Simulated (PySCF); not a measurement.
Gas-phase reaction: SiF4 + CCl3 → SiCl3F + CF3

Computed with PySCF (xtb for GFN2) and rigid-rotor harmonic-oscillator thermochemistry at 1 bar. † marks an energy on the PBE0/def2-TZVP geometry and frequencies; other levels use their own. MP2 and CCSD(T) freeze the core. 6-31G* has spherical d functions here. Open shells (unrestricted): CCl3 (multiplicity 2), CF3 (multiplicity 2); the rest are closed-shell singlets. GFN2 has no spin-polarisation term. B3LYP is the form with VWN-RPA correlation. MP2 isn't extrapolated to the basis-set limit; its ΔH°(298 K) is 90.2 kJ in def2-SVP and 166.1 kJ in def2-TZVPP. CCSD(T) isn't extrapolated to the basis-set limit; its ΔH°(298 K) is 84.4 kJ in def2-SVP and 162.5 kJ in def2-TZVPP. The harmonic model lacks anharmonicity and excited electronic states, which grow with temperature; levels with a mode under 35 cm⁻¹ are left out.

```
level                ΔE electronic, kJ  ΔH°(298 K), kJ  ΔS°(298 K), J/K  ΔG°(1800 K), kJ
-------------------  -----------------  --------------  ---------------  ---------------
B3LYP/6-31G*                       118             120               11              104
B3LYP/def2-TZVP†                   153             156               11              140
CCSD(T)/def2-TZVPP†                160             163               11              147
GFN2-xTB                           212             213               10              197
HF/def2-TZVP†                      132             135               11              119
MP2/def2-TZVPP†                    163             166               11              150
PBE0/def2-TZVP                     132             135               11              119
r2SCAN/def2-TZVP†                  140             143               11              127
LDA/def2-TZVP†                     137             139               11              124
ωB97X-V/def2-TZVP†                 135             138               11              122
```
ΔH° is lowest at B3LYP/6-31G* and highest at GFN2-xTB. No reference value is set beside these.
